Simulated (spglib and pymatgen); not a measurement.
A powder of SrO10 is tetragonal.

Simulated powder pattern, Co Kα, λ = 1.79026 Å (kinematic, ideal powder, no thermal factors, no anomalous dispersion; the 18 strongest lines at most, above 1 %, up to 2θ = 90°):

| 2θ (°) | I/Imax (%) |
|---|---|
| 17.75 | 48 |
| 25.21 | 16 |
| 29.19 | 21 |
| 34.37 | 100 |
| 35.95 | 27 |
| 42.09 | 34 |
| 43.10 | 30 |
| 46.96 | 26 |
| 50.60 | 12 |
| 51.75 | 8.4 |
| 54.05 | 11 |
| 57.34 | 13 |
| 58.40 | 30 |
| 60.54 | 6.3 |
| 63.61 | 7.8 |
| 63.62 | 14 |
| 76.25 | 6.5 |
| 80.86 | 9.7 |

**Question.** Index the lines and give the lattice centring and cell parameters.

**Answer.** Centring P, a = b = 5.8018 Å, c = 8.9839 Å, α = β = γ = 90.00°. Lines: 17.75° (100), 25.21° (110), 29.19° (102), 34.37° (112), 35.95° (200), 42.09° (211), 43.10° (202), 46.96° (212), 50.60° (104), 51.75° (220), 54.05° (114), 57.34° (222), 58.40° (310), 60.54° (204), 63.61° (312), 63.62° (214), 76.25° (106), 80.86° (402). The structure behind the pattern has space group P4/mcc (No. 124); the lines alone need not fix it.

Coordinates from mp-1179224 of the Materials Project (computed, not measured). Worked out with spglib and pymatgen to 0.01 Å.
